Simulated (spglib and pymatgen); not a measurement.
# TbMgGa structure problem

```yaml
crystal:
  lattice:
    - [7.26213, 0.00000, 0.00000]
    - [-3.63106, 6.28919, 0.00000]
    - [0.00000, 0.00000, 4.42902]
  atoms:
    - { symbol: Tb, position: [0.57464, 0.00000, 0.00000] }
    - { symbol: Tb, position: [0.42536, 0.42536, 0.00000] }
    - { symbol: Tb, position: [0.00000, 0.57464, 0.00000] }
    - { symbol: Mg, position: [0.24506, 0.00000, 0.50000] }
    - { symbol: Mg, position: [0.75494, 0.75494, 0.50000] }
    - { symbol: Mg, position: [0.00000, 0.24506, 0.50000] }
    - { symbol: Ga, position: [0.33333, 0.66667, 0.50000] }
    - { symbol: Ga, position: [0.66667, 0.33333, 0.50000] }
    - { symbol: Ga, position: [0.00000, 0.00000, 0.00000] }
```

Task: Compute the reciprocal basis b1, b2, b3 (a_i·b_j = 2π δ_ij).

Result: rows in 1/Å:
```
0.8652  0.4995  0.0000
0.0000  0.9990  0.0000
0.0000  0.0000  1.4186
```

Zone volume 1.226 Å⁻³.

Task: How many irreducible k-points remain of a Γ-centred 6×6×8 mesh, with time reversal?

Result: 35 of 288.

The structure is the DFT-relaxed one (GGA, GGA+U or r2SCAN) of Materials Project entry mp-1205835. Analysis: spglib and pymatgen, 0.01 Å.
